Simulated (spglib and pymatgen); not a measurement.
## FeAuO$_{2}$: a form to analyse

An unreduced description of a crystal follows.

```
FeAuO2
1.0
    1.25349    -2.63319     0.88005
   -1.22994     0.24882    -2.77575
    5.03930     1.12775    -3.80334
Au Fe O
1 1 2
Direct
  0.15727   0.68216   0.56372
  0.65727   0.68216   0.06372
  0.04624   0.46011   0.89680
  0.26830   0.90422   0.23064
```

Problem. What is the symmetry of this crystal? Give space group, standard cell and sites.

Solution. Trigonal, point group -3m, Pearson symbol hR4; the primitive cell holds 4 atoms. Sites, in one of the equivalent choices of origin:

Space group R-3m, hexagonal axes (No. 166); a = 3.0462 Å, b = 3.0462 Å, c = 18.5026 Å, α = 90.00°, β = 90.00°, γ = 120.00°

| atom | site | symmetry | x | y | z |
|---|---|---|---|---|---|
| Fe | 3a | -3m | 0.0000 | 0.0000 | 0.0000 |
| Au | 3b | -3m | 0.0000 | 0.0000 | 0.5000 |
| O | 6c | 3m | 0.0000 | 0.0000 | 0.3890 |

The structure is the DFT-relaxed one (GGA, GGA+U or r2SCAN) of Materials Project entry mp-996994. By spglib and pymatgen, symprec 0.01 Å.
